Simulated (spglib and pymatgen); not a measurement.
Total pair distribution g(r) of the ideal crystal, all pairs weighted alike, broadened by a Gaussian of σ = 0.08 Å:

```
r (Å) | g(r)
      1.6 |  0.00
      1.7 |  0.02
      1.8 | ### 0.37
      1.9 | ############## 1.56
      2.0 | ############# 1.46
      2.1 | ######### 1.01
      2.2 | ############# 1.41
      2.3 | ##### 0.55
      2.4 |  0.05
      2.5 |  0.01
      2.6 | ### 0.30
      2.7 | ############## 1.51
      2.8 | ##################### 2.35
      2.9 | ############################## 3.34
      3.0 | ######################### 2.77
      3.1 | ################ 1.73
      3.2 | ###### 0.67
      3.3 | # 0.07
      3.4 | # 0.10
      3.5 | ####### 0.79
      3.6 | ############ 1.38
      3.7 | ##### 0.52
      3.8 | # 0.15
      3.9 | ## 0.24
      4.0 | #### 0.40
      4.1 | ############ 1.36
      4.2 | ########### 1.25
      4.3 | ### 0.34
      4.4 | ### 0.30
      4.5 | ######### 0.96
      4.6 | ################# 1.93
      4.7 | ############### 1.62
      4.8 | ##### 0.60
      4.9 | ######### 0.95
      5.0 | ###################### 2.47
      5.1 | ########################### 2.98
      5.2 | ############### 1.62
      5.3 | ### 0.34
      5.4 |  0.02
      5.5 |  0.00
      5.6 |  0.01
      5.7 | ## 0.28
      5.8 | ############## 1.51
      5.9 | ################ 1.74
      6.0 | ##### 0.58
```

### Question
Pick the candidate that matches the pair distribution.
A) Ba2MnReO6, Fm-3m (No. 225), a = b = c = 8.2886 Å, α = β = γ = 90.00°
B) Ba2LaReO6, Fm-3m (No. 225), a = b = c = 8.6897 Å, α = β = γ = 90.00°
C) BaYMn2O5, P4/mmm (No. 123), a = b = 3.9766 Å, c = 7.7866 Å, α = β = γ = 90.00°
D) Ba2ReNiO6, Fm-3m (No. 225), a = b = c = 8.1559 Å, α = β = γ = 90.00°

### Answer
A, Ba2MnReO6, Fm-3m (No. 225), a = b = c = 8.2886 Å, α = β = γ = 90.00°

Other candidates: Ba2LaReO6, DFT-relaxed, Materials Project mp-20958; Ba2ReNiO6, DFT-relaxed, Materials Project mp-20286; BaYMn2O5, DFT-relaxed, Materials Project mp-18850.

Coordinates from mp-20813 of the Materials Project (computed, not measured). Worked out with spglib and pymatgen to 0.01 Å.
